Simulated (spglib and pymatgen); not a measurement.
Space group P2₁/c (No. 14); a = 7.688 Å, b = 7.158 Å, c = 8.240 Å, α = γ = 90.00°, β = 108.47°

| atom | site | symmetry | x | y | z |
|---|---|---|---|---|---|
| Sr | 4e | 1 | 0.6265 | 0.3597 | 0.3460 |
| H | 4e | 1 | 0.1112 | 0.2609 | 0.0043 |
| H | 4e | 1 | 0.0042 | 0.6060 | 0.2984 |
| H | 4e | 1 | 0.1919 | 0.5470 | 0.2723 |
| P | 4e | 1 | 0.2721 | 0.1512 | 0.4950 |
| O | 4e | 1 | 0.4274 | 0.2004 | 0.0423 |
| O | 4e | 1 | 0.1400 | 0.6163 | 0.3509 |
| O | 4e | 1 | 0.3206 | 0.5034 | 0.1338 |
| O | 4e | 1 | 0.2278 | 0.0778 | 0.3117 |

Task: Which reflections appear in the electron diffraction pattern down [011]?

Result: one of each Friedel pair, out to 0.58 1/Å (kinematic intensities, thin crystal, no double diffraction; above 0.5 % of the strongest):

```csv
hkl,g (1/Å),d (Å),I (%)
100,0.137,7.292,100
1 1 -1,0.209,4.791,1.8
1 -1 1,0.257,3.898,12
200,0.274,3.646,49
2 -1 1,0.365,2.738,52
0 2 -2,0.379,2.639,15
300,0.411,2.431,21
2 2 -2,0.417,2.395,0.9
1 -2 2,0.430,2.327,0.6
3 -1 1,0.488,2.048,2.1
2 -2 2,0.513,1.949,1.3
4 1 -1,0.541,1.850,23
400,0.549,1.823,9.6
1 3 -3,0.555,1.801,14
0 3 -3,0.568,1.760,52
2 3 -3,0.576,1.737,0.9
```

The structure is the DFT-relaxed one (GGA, GGA+U or r2SCAN) of Materials Project entry mp-24171. Worked out with spglib and pymatgen to 0.01 Å.
